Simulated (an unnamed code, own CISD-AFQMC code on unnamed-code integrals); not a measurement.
HAlClO, SMILES `[OH][Al-][Cl]` (lower singlet; H–O–Al–Cl torsion 0°) (charge -1, multiplicity 1). This singlet lies 1.94 eV below the relaxed triplet at the level frozen-core CCSD(T)/aug-cc-pVTZ // PBE0-D3(BJ)/def2-TZVPD (unnamed code).

Z-matrix (Å, degrees):
```
O
H 1 0.9616
Al 1 1.7672 2 113.03
Cl 3 2.3473 1 96.76 2 0.00
```
Charge -1, spin multiplicity 1.

Frozen-core correlation energies in aug-cc-pVDZ at a geometry from PBE0-D3(BJ)/def2-TZVPD, on an HF energy of -777.02324 Ha (<S^2> = 0.00, restricted and unstable towards unrestricted orbitals). Wave-function levels are from the unnamed code, the walk from an own CISD-AFQMC code on the unnamed code integrals (time step 0.005/Ha, trial state from CCSD amplitudes, largest double 0.12).

```tsv
level	correlation energy (mHa)
MP2	-424.2
CCSD	-447.6
CCSD(T)	-461.4
```

Task: What correlation energy does phaseless AFQMC give, and where does it lie among these levels?

Result: -463.0 ± 0.4 mHa (one standard error). AFQMC minus each level: MP2 -38.8 mHa, CCSD -15.4 mHa, CCSD(T) -1.6 mHa.
